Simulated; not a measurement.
Some atoms of an NVE trajectory of SiC (wurtzite; 2H polytype), cell Si64C64, started from the crystal [in the run: it stayed crystalline; mean temperature 284 K (target 300 K); density 3.20 g/cm³]; time step 1.0 fs, velocity Verlet. Calculation: r2SCAN (plane waves, PAW). On the run's last frame a denser k-mesh moved the forces by 0.027 eV/Å rms, the static pressure by -0.07 GPa and the free energy by -10 meV/atom, which is about how far such values are converged.

| atom | mass (u) | x y z (Å) | v (Å/fs) | F (eV/Å) |
|---|---|---|---|---|
| C2 | 12.011 | 1.58656 0.92277 4.37021 | -0.000014 -0.002204 -0.002878 | 1.1109 0.4689 -0.4897 |
| C27 | 12.011 | 1.64488 9.79468 6.85426 | -0.002346 0.005025 -0.002615 | 0.0947 0.5618 0.5435 |
| Si32 | 28.085 | 0.08792 8.92376 7.54525 | -0.002068 -0.003790 0.003835 | 0.7790 0.7660 0.0692 |
| Si47 | 28.085 | 4.82356 4.42680 5.00061 | -0.001757 -0.002474 -0.000363 | -0.3393 0.9893 -0.1867 |

**Question.** Give their positions one step later.

**Answer.** x' = x + vΔt + FΔt²/(2m), with 1 eV/(Å·u) = 0.0096485 Å/fs².
```tsv
atom	x' y' z' (Å)
C2	1.58699 0.92075 4.36714
C27	1.64257 9.79993 6.85186
Si32	0.08599 8.92010 7.54909
Si47	4.82175 4.42450 5.00021
```
